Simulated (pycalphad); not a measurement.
# Effect of Al content in Cu-Al

All values are pycalphad results on the COST 507 light-alloy database (1999) (1 atm), not direct measurements. The database dates from 1999; later assessments differ in places, in temperatures and in the compounds included. Amounts are mole fractions of atoms.

| alloy | liquidus (K) | first solid | solidus (K) | phases at 930 K |
|---|---|---|---|---|
| Cu-14.42Al (at.%) | 1330 | fcc | 1322 | fcc 1.00 |
| Cu-28.85Al (at.%) | 1309 | bcc | 1302 | GAMMA_D83 0.68, bcc 0.32 |
| Cu-43.27Al (at.%) | (withheld) | bcc | (withheld) | (withheld) |
| Cu-57.7Al (at.%) | 1013 | ALCU_EPSILON | 869 | liquid 0.68, ALCU_EPSILON 0.32 |

Complete the blanks.


- Cu-43.27Al (at.%), liquidus (K): 1190
- Cu-43.27Al (at.%), solidus (K): 1083
- Cu-43.27Al (at.%), phases at 930 K: ALCU_EPSILON 0.97, ALCU_DELTA 0.03

Database names, with the compositions (at.%) that they take in these runs: GAMMA_D83: Cu 69 Al 31; ALCU_EPSILON: Cu 54-57 Al 43-46; ALCU_DELTA: Cu 60 Al 40.
